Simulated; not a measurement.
FSi, SMILES F[Si] (connectivity only; charge and spin as stated), charge +1, multiplicity 1.

Geometry optimised at B3LYP-D3(BJ)/def2-TZVPD.

Two levels are set side by side: PBE/def2-TZVPD and ωB97X-V/def2-TZVPD. Energy differences of separate SCF runs at the same geometry; the states with an electron removed or added have multiplicity 2 and 2. Differences are taken from unrounded values.

| quantity | ωB97X-V |
|---|---|
| vertical ionisation energy (eV) | 20.97 |
| vertical electron affinity (eV) | 7.28 |
| vertical singlet–triplet gap (eV) | 4.74 |

Problem. What does PBE give, and how far is it from ωB97X-V? (The exact figures need the calculation; the answer reports its results.)

Solution. 
| quantity | PBE | PBE minus ωB97X-V |
|---|---|---|
| vertical ionisation energy (eV) | 20.80 | -0.17 |
| vertical electron affinity (eV) | 7.33 | 0.05 |
| vertical singlet–triplet gap (eV) | 4.54 | -0.20 |
